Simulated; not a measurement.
Job for the program: R-PBE0/def2-TZVPPD on C3H4 (SMILES C=C=C) with ghost functions, monomers drawn apart or pushed together. Files ending in .json are basis or fitting sets from the Basis Set Exchange.

Input for the program:
```yaml
crystal:
  periodic: [false, false, false]
  atoms:
    - {symbol: C, position_ang: [-0.90143166, 0.89230842, 4.71587613]}
    - {symbol: C, position_ang: [-0.14938897, -0.16395937, 4.81086278]}
    - {symbol: C, position_ang: [0.60561962, -1.21913143, 4.89114571]}
    - {symbol: H, position_ang: [-1.95633491, 0.81356027, 4.48009357]}
    - {symbol: H, position_ang: [-0.49757492, 1.88689545, 4.86526468]}
    - {symbol: H, position_ang: [0.74479630, -1.74392785, 5.82925932]}
    - {symbol: H, position_ang: [1.12092655, -1.60676416, 4.01964649]}
basis:
  gaussian:
    orbitals: def2-TZVPPD.json
    ghost_atoms:
      - {symbol: P, position_ang: [0.19085947, 0.82463469, 0.77256673]}
      - {symbol: H, position_ang: [0.84383942, 0.36110387, -0.40095444]}
      - {symbol: H, position_ang: [1.36085835, 0.73694980, 1.56700516]}
      - {symbol: H, position_ang: [-0.26349255, -0.46666634, 1.13829354]}
hamiltonian:
  xc: {name: PBE0}
scf: {lower_state_search: off}
```

It printed:

```
WARN dft: RAYON_NUM_THREADS=1 ignored (pool sized by the plan → 1); use --threads N
Functional definition: PBE0
these checks for a lower state are left out or cut short: stability, starts, cluster_reference, orbital_swaps, neighbouring_geometries, increment
integrals: 0.18 GiB planned
1225 factors; their error is unknown
mean field: 1.58 GiB planned
mean field evaluation 1: about -3165.8831 eV, gradient 4.8e1 eV
mean field evaluation 2: about -3166.1201 eV, gradient 4.6e1 eV
mean field evaluation 4: about -3171.4935 eV, gradient 3.7e0 eV
mean field evaluation 8: about -3171.5213 eV, gradient 5.1e-2 eV
mean field evaluation 16: about -3171.5213 eV, gradient 3.7e-6 eV
mean field -3171.52129708 eV, -116.5512579334 hartree, gradient 3.7e-6 eV, S^2 0.000000; 0 other end points of the search recorded, 0 dependent functions left out
reference -3171.52132646 eV, -116.5512590132 hartree; 11, 11 occupied and 267, 267 virtual orbitals, 1225 factors
Total energy: -3171.52132646 eV, -116.5512590132 hartree
Checks for a lower state left out: stability, starts, cluster_reference, orbital_swaps, neighbouring_geometries, increment
```

Self-consistency was reached.

Cost: very roughly 2.6 core-seconds.
